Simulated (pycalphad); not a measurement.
An equivalent pycalphad script:

```python
from pycalphad import Database, equilibrium, calculate, variables as v
import numpy as np
db = Database('COST507.tdb')
comps = ['AL', 'MN', 'FE', 'VA']
phases = ['AL11MN4', 'AL12MN', 'AL13FE4', 'AL2FE', 'AL4MN', 'AL5FE2', 'AL5FE4', 'AL6MN', 'AL8MN5_D810', 'BCC_B2', 'CBCC_A12', 'CUB_A13', 'FCC_A1', 'HCP_A3', 'LIQUID']
eq = equilibrium(db, comps, phases, {v.X('MN'): 0.0089, v.X('FE'): 0.0491, v.T: np.arange(1850, 499, -25), v.P: 101325, v.N: 1}, output=['HM', 'SM'])
```

All values are pycalphad results on the COST 507 light-alloy database (1999) (1 atm), not direct measurements. The data set is of 1999 and partly superseded. Phase fractions are per mole of atoms. Kinetics are ignored, which matters at the lower temperatures.

Results at three of the temperatures:

```
T = 900.00 K, P = 101325 Pa, N = 1 mol of atoms
G = -41703 J/mol, H = 9992 J/mol, S = 57.44 J/(mol K)  (SER reference)
chemical potentials (J/mol): Al -35873, Mn -126855, Fe -138128
phase             fraction      x(Al)      x(Mn)      x(Fe)
FCC_A1              0.7449     0.9985     0.0014   0.000143
AL13FE4             0.2168     0.7630     0.0249     0.2121
AL6MN               0.0383     0.8571     0.0646     0.0783
```

```
T = 550.00 K, P = 101325 Pa, N = 1 mol of atoms
G = -24085 J/mol, H = -692 J/mol, S = 42.53 J/(mol K)  (SER reference)
chemical potentials (J/mol): Al -17722, Mn -130545, Fe -126870
phase             fraction      x(Al)      x(Mn)      x(Fe)
FCC_A1              0.6869     1.0000   5.26e-07   2.82e-07
AL6MN               0.1697     0.8571     0.0444     0.0984
AL13FE4             0.1435     0.7646     0.0095     0.2259
```

```
T = 500.00 K, P = 101325 Pa, N = 1 mol of atoms
G = -22023 J/mol, H = -2071 J/mol, S = 39.90 J/(mol K)  (SER reference)
chemical potentials (J/mol): Al -15579, Mn -131699, Fe -125785
phase             fraction      x(Al)      x(Mn)      x(Fe)
FCC_A1              0.6788     1.0000   6.72e-08   5.58e-08
AL6MN               0.1901     0.8571     0.0417     0.1012
AL13FE4             0.1311     0.7648     0.0075     0.2277
```

Changes of the phase set, refined by bisection:

```tsv
T (K)	phases above	phases below
1170.7	liquid	AL13FE4 + liquid
940.0	AL13FE4 + liquid	AL13FE4 + AL6MN + liquid
927.5	AL13FE4 + AL6MN + liquid	AL13FE4 + AL6MN + fcc
```

Database names, with the compositions (at.%) that they take in these runs: AL13FE4: Al 76 Fe 21-23 Mn 1-3; AL6MN: Al 86 Fe 8-10 Mn 4-7. FCC_A1 is fcc.
